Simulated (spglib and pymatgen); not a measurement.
Space group Pm-3m (No. 221); a = b = c = 4.028 Å, α = β = γ = 90.00°

```csv
atom,site,symmetry,x,y,z
Li,1a,m-3m,0.0000,0.0000,0.0000
Au,3c,4/mm.m,0.0000,0.5000,0.5000
```

All Li atoms are moved by 0.15 Å along [100], the rest is kept.

Task: Which space group has the crystal after this change?

Result: Tetragonal, point group 4mm (order 8, from 48), Pearson symbol tP4. (No energy is implied.) Sites in one of the equivalent settings:

Space group P4mm (No. 99); a = 4.028 Å, b = 4.028 Å, c = 4.028 Å, α = 90.00°, β = 90.00°, γ = 90.00°

```
atom  site  symmetry       x       y       z
----  ----  --------  ------  ------  ------
Li      1a       4mm  0.0000  0.0000  0.0372
Au      2c      2mm.  0.0000  0.5000  0.5000
Au      1b       4mm  0.5000  0.5000  0.0000
```

Structure: Materials Project mp-11248, relaxed with DFT. By spglib and pymatgen, symprec 0.01 Å.
